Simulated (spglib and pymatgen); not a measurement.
Space group I4/mmm (No. 139); a = 8.916 Å, b = 8.916 Å, c = 5.061 Å, α = 90.00°, β = 90.00°, γ = 90.00°

```json
[
 {"atom": "Tb", "site": "2a", "symmetry": "4/mmm", "x": "0.0000", "y": "0.0000", "z": "0.0000"},
 {"atom": "Al", "site": "8i", "symmetry": "m2m.", "x": "0.0000", "y": "0.3365", "z": "0.0000"},
 {"atom": "Al", "site": "8j", "symmetry": "m2m.", "x": "0.0000", "y": "0.2232", "z": "0.5000"},
 {"atom": "Cr", "site": "8f", "symmetry": "..2/m", "x": "0.2500", "y": "0.2500", "z": "0.2500"}
]
```

In the conventional cell, repeated periodically, the Al atom at (0.0000, 0.3365, 0.0000) of the first cell is replaced by Sc; no atom relaxes.

Task: Which space group has the crystal after this change?

Result: Orthorhombic, point group mm2 (order 4, from 16), Pearson symbol oP26. Sites in one of the equivalent settings:

Space group Pmm2 (No. 25); a = 5.0607 Å, b = c = 8.9163 Å, α = β = γ = 90.00°

```tsv
atom	site	symmetry	x	y	z
Tb	1a	mm2	0.0000	0.0000	0.0000
Sc	1a	mm2	0.0000	0.0000	0.3365
Al	1a	mm2	0.0000	0.0000	0.6635
Al	2h	m..	0.5000	0.1635	0.5000
Al	1c	mm2	0.5000	0.0000	0.7768
Al	1c	mm2	0.5000	0.0000	0.2232
Al	2g	m..	0.0000	0.2768	0.5000
Cr	4i	1	0.7500	0.7500	0.7500
Tb	1d	mm2	0.5000	0.5000	0.5000
Al	1d	mm2	0.5000	0.5000	0.8365
Al	1d	mm2	0.5000	0.5000	0.1635
Al	2g	m..	0.0000	0.3365	0.0000
Al	1b	mm2	0.0000	0.5000	0.2768
Al	1b	mm2	0.0000	0.5000	0.7232
Al	2h	m..	0.5000	0.2232	0.0000
Cr	4i	1	0.2500	0.2500	0.2500
```

Coordinates from mp-1104540 of the Materials Project (computed, not measured). Worked out with spglib and pymatgen to 0.01 Å.
